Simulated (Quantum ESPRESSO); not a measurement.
**CsLiBr$_{2}$ (changed cell): field gradients at the nuclei**

```
CELL_PARAMETERS angstrom
      5.12943     0.00000     0.00000
      0.00000     5.12943     0.00000
      0.00000     0.00000    10.12866
ATOMIC_POSITIONS crystal
  Cs 0.00000 0.50000 0.30151
  Cs 0.50000 0.00000 0.69849
  Li 0.50000 0.00000 0.08458
  Li 0.00000 0.50000 0.91542
  Br 0.00000 0.50000 0.66657
  Br 0.50000 0.00000 0.33343
  Br 0.00000 0.00000 0.00000
  Br 0.50000 0.50000 0.00000
```
The cell was made here from a computed Materials Project entry: strained by +2 % along the unique axis and by -1 % across it, atoms relaxed (PBE without dispersion, pw.x of a modified build of Quantum ESPRESSO, symmetry kept). The parent is CsLiBr2 in P4/nmm; whether this form has been observed was not checked. Stability against distortions was not tested. The layers lie 3.4 Å apart; this gap hangs on dispersion, and neither it nor the stacking was checked against the measured crystal.

Principal values are ordered |Vxx| ≤ |Vyy| ≤ |Vzz|, η = (Vxx − Vyy)/Vzz, and C_Q = eQVzz/h is given by its size. Cores are frozen. Against all-electron runs on small test molecules, this scheme's |Vzz| missed by −5 % on Br. Cs had no test against all-electron runs. Spin–orbit coupling is left out, a limit on Cs.

Quadrupole moments taken as inputs (sizes, barn, from the tables of PySCF and pymatgen): ¹³³Cs 0.00343, ⁷Li 0.0401, ⁷⁹Br 0.313.

Task: What do the calculations give at each independent site (field gradients by a PBE PAW density (pw.x of Quantum ESPRESSO, JTH datasets) with the all-electron reconstruction of Petrilli and co-workers, 20 Ha, k-mesh 5×5×3 through Γ)?

Result: 
```csv
site,site symmetry,Vzz (10²¹ V/m²),η_Q,∣C_Q∣ (MHz)
"Cs (atoms 1, 2)",4mm,3.41,0.00,0.28 (¹³³Cs)
"Li (atoms 3, 4)",4mm,under 0.2,–,under 0.19 (⁷Li)
"Br1 (atoms 5, 6)",4mm,4.65,0.00,35.2 (⁷⁹Br)
"Br2 (atoms 7, 8)",-4m2,-1.40,0.00,10.6 (⁷⁹Br)
```
